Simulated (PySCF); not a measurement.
Gas-phase reaction: 2 BH + 2 N + 2 Cl2 + H2 = 2 BCl2NH2

Energies from PySCF (xtb for GFN2), thermal terms from the rigid-rotor harmonic-oscillator model, ideal gas at 1 bar. † marks an energy on the PBE0/def2-TZVP geometry and frequencies; other levels use their own. CCSD(T) freezes the core. 6-31G* has spherical d functions here. Open shells (unrestricted): N (multiplicity 4); the rest are closed-shell singlets. GFN2 has no spin-polarisation term. BCl2NH2: computed as isolated molecules; such fragments, hydroxides, amides, oligomers or adducts are transient or little studied in the gas. CCSD(T) isn't extrapolated to the basis-set limit.

```tsv
level	ΔH°(298 K), kJ
CCSD(T)/def2-SVP†	-2600
GFN2-xTB	-3216
HF/6-31G*	(withheld)
HF/def2-TZVP†	-2081
PBE/def2-TZVP†	(withheld)
LDA/def2-TZVP†	(withheld)
ωB97X-V/def2-TZVP†	-2704
```

Fill in the missing entries.


- HF/6-31G*, ΔH°(298 K), kJ: -2111
- PBE/def2-TZVP†, ΔH°(298 K), kJ: -2771
- LDA/def2-TZVP†, ΔH°(298 K), kJ: -3102
